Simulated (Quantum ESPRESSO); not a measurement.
Quantum ESPRESSO 7.5, DFT, PBE, plane waves, SSSP 1.1.2 efficiency PBE: zinc-blende GaP, atoms displaced (Ga8P8), 16 atoms. Basis and mesh were picked for this test and aren't claimed converged.

```
Item                                                    Value
----------------------------  -------------------------------
cell                          7.71, 7.71, 7.71 Å; 60, 60, 60°
distance to the nearest atom                   2.23 to 2.36 Å
task                                                      scf
k mesh                                                  2×2×2
ecutwfc                                                 45 Ry
ecutrho                                                360 Ry
occupations                                             fixed
conv_thr                                           1.6e-08 Ry
tprnfor                                                  true
tstress                                                 false
k-point pools (-nk)                                         8
diagonalization                               david (default)
k-points computed                                           8
bands                                                      72
electrons                                                 144
G-vectors of the density                               251975
FFT grid                                             90×90×90
```

Settings of this run: mixing_mode = plain, mixing_beta = 0.1, mixing_ndim = 8; 8 ranks.

```tsv
SCF iteration	band solver's avg # of iterations (first pass)	estimated scf accuracy (Ry)
1	2.0	0.62880370
2	1.2	0.44640959
3	6.1	0.05590267
4	7.0	0.09855491
5	2.0	0.04257274
6	1.0	0.02259469
7	2.0	0.03515566
8	1.1	0.02365119
9	1.1	0.01474371
10	1.0	0.01503273
11	1.0	0.01420606
12	1.0	0.01294868
13	4.0	0.00353822
14	6.4	0.00211414
…	…	…
20	5.6	0.00007142
21	4.1	0.00000165
22	18.8	0.00000244
23	1.0	0.00000257
24	1.0	0.00000271
25	2.0	0.00000213
26	2.0	0.00000266
27	1.0	0.00000240
…	…	…
32	7.0	0.00000042
33	2.0	0.00000031
34	3.5	0.00000009
35	6.4	0.00000005
36	1.8	0.00000004
37	4.8	0.00000003
38	5.1	0.00000002
39	1.6	0.00000001
```

It converged after 39 SCF iterations.

Question: Which change of one setting makes this cycle converge in far fewer steps?

Answer: This is not unique; one that fits is mixing_beta = 0.7 (default) (12 SCF iterations) or mixing_beta = 1 (14 SCF iterations) or mixing_beta = 0.4 (15 SCF iterations), all else kept. The other changes of this size gave: mixing_beta = 0.2 (25); mixing_mode = TF (45); mixing_mode = local-TF (49). The first change moves the result by: energy under 0.001 meV/atom, forces (largest component) 4.3 meV/Å. Counts are of single runs.
